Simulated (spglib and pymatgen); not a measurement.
Lu$_{2}$Te$_{4}$O$_{11}$: a form to analyse

Space group C2/c (No. 15); a = 12.2141 Å, b = 5.0381 Å, c = 15.9132 Å, α = 90.00°, β = 105.82°, γ = 90.00°

| atom | site | symmetry | x | y | z |
|---|---|---|---|---|---|
| Lu | 8f | 1 | 0.1195 | 0.2496 | 0.5361 |
| Te | 8f | 1 | 0.3738 | 0.2181 | 0.1256 |
| Te | 8f | 1 | 0.1229 | 0.2825 | 0.1976 |
| O | 8f | 1 | 0.2462 | 0.4383 | 0.1259 |
| O | 8f | 1 | 0.2924 | 0.0489 | 0.5519 |
| O | 8f | 1 | 0.4302 | 0.3975 | 0.0434 |
| O | 8f | 1 | 0.0236 | 0.4258 | 0.0933 |
| O | 8f | 1 | 0.1469 | 0.0591 | 0.6647 |
| O | 4e | 2 | 0.0000 | 0.1505 | 0.2500 |

List the spots of the zero-order Laue zone for the beam along [211].

one of each Friedel pair, out to 0.66 1/Å (kinematic intensities, thin crystal, no double diffraction; above 0.5 % of the strongest):

```json
[
 {"hkl": "2 0 -4", "g (1/Å)": "0.270", "d (Å)": "3.702", "I (%)": "1.3"},
 {"hkl": "1 1 -3", "g (1/Å)": "0.276", "d (Å)": "3.629", "I (%)": "1.4"},
 {"hkl": "3 -1 -5", "g (1/Å)": "0.407", "d (Å)": "2.456", "I (%)": "0.6"},
 {"hkl": "3 1 -7", "g (1/Å)": "0.500", "d (Å)": "2.000", "I (%)": "0.6"},
 {"hkl": "4 0 -8", "g (1/Å)": "0.540", "d (Å)": "1.851", "I (%)": "0.9"},
 {"hkl": "2 2 -6", "g (1/Å)": "0.551", "d (Å)": "1.814", "I (%)": "100"},
 {"hkl": "4 -2 -6", "g (1/Å)": "0.595", "d (Å)": "1.680", "I (%)": "0.7"},
 {"hkl": "5 -1 -9", "g (1/Å)": "0.655", "d (Å)": "1.526", "I (%)": "69"},
 {"hkl": "3 -3 -3", "g (1/Å)": "0.656", "d (Å)": "1.523", "I (%)": "73"}
]
```

The structure is the DFT-relaxed one (GGA, GGA+U or r2SCAN) of Materials Project entry mp-542676. By spglib and pymatgen, symprec 0.01 Å.
